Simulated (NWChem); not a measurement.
```tsv
	SMILES	formula	geometry optimised at
A	[NH]=[V]([NH2])([F])[F]	VN2H3F2	PBE-D3(BJ)/def2-SVP
B	[CH3][Hf](=[S])[CH3]	C2H6HfS	PBE0/def2-SVP
C	C[Si](O)(Cl)Cl	CH4Cl2OSi	PBE0/def2-SVP
D	[O+]#[C-]->[Au][SH]	CHAuOS	PBE-D3(BJ)/def2-SVP
```

### Question
Rank by dipole moment, lowest first, as NWChem gives it at revPBE/def2-SVP; def2 core potentials past Kr. Flexible species stand in one conformer each, which need not be the lowest.

### Answer
C (1.10 D), D (2.57 D), A (2.85 D), B (5.59 D)
